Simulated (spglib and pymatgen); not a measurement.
Total pair distribution g(r) of the ideal crystal, all pairs weighted alike, broadened by a Gaussian of σ = 0.08 Å:

```csv
r (Å),g(r)
1.5,0.00
1.6,0.01
1.7,0.16
1.8,0.61
1.9,0.67
2.0,1.63
2.1,3.49
2.2,2.36
2.3,0.46
2.4,0.02
2.5,0.00
2.6,0.04
2.7,0.36
2.8,1.46
2.9,2.35
3.0,1.37
3.1,1.16
3.2,1.21
3.3,0.67
3.4,0.68
3.5,1.41
3.6,1.60
3.7,0.98
3.8,0.63
3.9,1.29
4.0,1.62
4.1,0.69
4.2,0.17
4.3,0.17
4.4,0.66
4.5,1.06
4.6,1.09
4.7,1.33
4.8,1.41
4.9,1.38
5.0,0.84
5.1,0.63
5.2,0.76
5.3,0.84
5.4,1.21
5.5,1.30
5.6,0.87
5.7,0.88
5.8,0.76
5.9,0.97
6.0,1.53
```

### Question
Which structure gives this pair distribution?
(A) Y3Ni13B2, P6/mmm (No. 191), a = b = 4.9326 Å, c = 10.8520 Å, α = β = 90.00°, γ = 120.00°
(B) Y2(Ga3Ir)3, Cmcm (No. 63), a = 12.9833 Å, b = 7.5254 Å, c = 9.4730 Å, α = β = γ = 90.00°
(C) Y6IrI10, P-1 (No. 2), a = 7.7076 Å, b = 9.6311 Å, c = 9.7334 Å, α = 107.36°, β = 96.97°, γ = 104.69°
(D) Y(BIr)4, P4₂/n, origin choice 1 (No. 86), a = b = 7.6150 Å, c = 3.9728 Å, α = β = γ = 90.00°

### Answer
D, Y(BIr)4, P4₂/n, origin choice 1 (No. 86), a = b = 7.6150 Å, c = 3.9728 Å, α = β = γ = 90.00°

Other candidates: Y6IrI10, DFT-relaxed, Materials Project mp-28864; Y3Ni13B2, DFT-relaxed, Materials Project mp-567863; Y2(Ga3Ir)3, DFT-relaxed, Materials Project mp-1207736.

Structure: Materials Project mp-981396, relaxed with DFT. (spglib and pymatgen; tolerance 0.01 Å.)
